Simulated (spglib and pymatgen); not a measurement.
An unreduced description of a crystal follows.

```yaml
crystal:
  lattice:
    - [9.37890, 1.04342, -4.07065]
    - [-2.10660, 3.22530, -4.02693]
    - [-7.89128, -0.40143, 7.66274]
  atoms:
    - { symbol: Ca, position: [0.32406, 0.80548, 0.37143] }
    - { symbol: Ca, position: [0.82406, 0.30548, 0.37143] }
    - { symbol: Co, position: [0.07406, 0.80548, 0.87143] }
    - { symbol: Co, position: [0.57406, 0.30548, 0.87143] }
    - { symbol: Co, position: [0.57406, 0.80548, 0.87143] }
    - { symbol: Co, position: [0.07406, 0.30548, 0.87143] }
    - { symbol: Ge, position: [0.95696, 0.80548, 0.37143] }
    - { symbol: Ge, position: [0.69116, 0.80548, 0.37143] }
    - { symbol: Ge, position: [0.19116, 0.30548, 0.37143] }
    - { symbol: Ge, position: [0.45696, 0.30548, 0.37143] }
```

Question: Determine the space group and list the independent atoms.

Answer: Tetragonal, point group 4/mmm, Pearson symbol tI10; the primitive cell holds 5 atoms. Sites, in one of the equivalent choices of origin:

Space group I4/mmm (No. 139); a = 3.941 Å, b = 3.941 Å, c = 10.277 Å, α = 90.00°, β = 90.00°, γ = 90.00°

```csv
atom,site,symmetry,x,y,z
Ca,2a,4/mmm,0.0000,0.0000,0.0000
Co,4d,-4m2,0.0000,0.5000,0.2500
Ge,4e,4mm,0.0000,0.0000,0.3671
```

Structure: Materials Project mp-4259, relaxed with DFT. Analysis: spglib and pymatgen, 0.01 Å.
